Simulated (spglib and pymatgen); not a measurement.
## Cs$_{2}$TcF$_{6}$: a form to analyse

Space group P-3m1 (No. 164); a = b = 6.248 Å, c = 4.965 Å, α = β = 90.00°, γ = 120.00°

| atom | site | symmetry | x | y | z |
|---|---|---|---|---|---|
| Cs | 2d | 3m. | 0.3333 | 0.6667 | 0.2989 |
| Tc | 1a | -3m. | 0.0000 | 0.0000 | 0.0000 |
| F | 6i | .m. | 0.3002 | 0.1501 | 0.2170 |

Q: List the strongest reflections for neutron radiation (λ = 1.5401 Å).

A: Simulated powder pattern, neutron, λ = 1.5401 Å (kinematic, ideal powder, no thermal factors, coherent scattering alone; the 30 strongest lines at most, above 1 %, up to 2θ = 90°):

| 2θ (°) | I/Imax (%) | hkl |
|---|---|---|
| 16.36 | 23 | (1 0 -1 0) |
| 17.84 | 5.7 | (0001) |
| 24.30 | 19 | (0 1 -1 1)+(1 0 -1 1) |
| 28.54 | 3.4 | (1 1 -2 0) |
| 33.07 | 10 | (2 0 -2 0) |
| 36.14 | 15 | (0002) |
| 37.83 | 100 | (2 0 -2 1)+(0 2 -2 1) |
| 39.91 | 5.1 | (1 0 -1 2)+(0 1 -1 2) |
| 46.68 | 2.7 | (1 1 -2 2) |
| 48.06 | 8.1 | (2 1 -3 1)+(1 2 -3 1) |
| 49.79 | 32 | (2 0 -2 2)+(0 2 -2 2) |
| 54.03 | 7.1 | (3 0 -3 1)+(0 3 -3 1) |
| 58.40 | 21 | (2 1 -3 2)+(1 2 -3 2) |
| 59.07 | 39 | (2 2 -4 0) |
| 62.24 | 3.0 | (2 2 -4 1) |
| 63.54 | 14 | (1 1 -2 3) |
| 63.70 | 3.6 | (3 0 -3 2)+(0 3 -3 2) |
| 64.83 | 7.4 | (3 1 -4 1)+(1 3 -4 1) |
| 66.11 | 28 | (0 2 -2 3)+(2 0 -2 3) |
| 71.25 | 23 | (2 2 -4 2) |
| 72.31 | 28 | (0 4 -4 1)+(4 0 -4 1) |
| 73.68 | 3.6 | (1 3 -4 2)+(3 1 -4 2) |
| 76.68 | 16 | (3 2 -5 0)+(0004) |
| 78.32 | 15 | (0 3 -3 3)+(3 0 -3 3) |
| 79.06 | 8.0 | (0 1 -1 4)+(1 0 -1 4) |
| 79.50 | 9.9 | (2 3 -5 1)+(3 2 -5 1) |
| 80.82 | 14 | (0 4 -4 2)+(4 0 -4 2) |
| 84.19 | 6.5 | (1 4 -5 1)+(4 1 -5 1) |
| 86.08 | 3.8 | (2 0 -2 4)+(0 2 -2 4) |
| 87.82 | 4.2 | (2 3 -5 2)+(3 2 -5 2) |

Structure: Materials Project mp-1079364, relaxed with DFT. (spglib and pymatgen; tolerance 0.01 Å.)
